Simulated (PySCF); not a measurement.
Gas-phase reaction: 3 SiF(OH)3 + 2 SiF3 ⇌ 2 SiF3OH + Si2O(OH)6 + SiHF3

Method: PySCF energies (xtb for GFN2) plus ideal-gas RRHO corrections (1 bar). † marks an energy on the PBE0/def2-TZVP geometry and frequencies; other levels use their own. MP2 and CCSD(T) freeze the core. 6-31G* has spherical d functions here. Open shells (unrestricted): SiF3 (multiplicity 2); the rest are closed-shell singlets. GFN2 has no spin-polarisation term. B3LYP is the form with VWN-RPA correlation. SiF(OH)3, SiF3OH, Si2O(OH)6: computed as isolated molecules; such fragments, hydroxides, amides, oligomers or adducts are transient or little studied in the gas. MP2 isn't extrapolated to the basis-set limit. CCSD(T) isn't extrapolated to the basis-set limit. Warning, point group unlike the PBE0 one: SiF(OH)3 (B3LYP/6-31G*).

```json
[
 {"level": "B3LYP/6-31G*", "ΔH°(298 K), kJ": "?"},
 {"level": "BLYP/def2-TZVP†", "ΔH°(298 K), kJ": "-463"},
 {"level": "CCSD(T)/def2-SVP†", "ΔH°(298 K), kJ": "-529"},
 {"level": "GFN2-xTB", "ΔH°(298 K), kJ": "?"},
 {"level": "HF/6-31G*", "ΔH°(298 K), kJ": "-491"},
 {"level": "MP2/def2-SVP†", "ΔH°(298 K), kJ": "-527"},
 {"level": "PBE0/def2-SVP†", "ΔH°(298 K), kJ": "-499"},
 {"level": "r2SCAN/def2-TZVP†", "ΔH°(298 K), kJ": "-501"},
 {"level": "LDA/def2-TZVP†", "ΔH°(298 K), kJ": "?"},
 {"level": "ωB97M-V/def2-TZVP†", "ΔH°(298 K), kJ": "?"},
 {"level": "ωB97X-V/def2-TZVP†", "ΔH°(298 K), kJ": "-537"}
]
```

Question: Complete the blanks.

Answer: 
- B3LYP/6-31G*, ΔH°(298 K), kJ: -524
- GFN2-xTB, ΔH°(298 K), kJ: -599
- LDA/def2-TZVP†, ΔH°(298 K), kJ: -538
- ωB97M-V/def2-TZVP†, ΔH°(298 K), kJ: -545
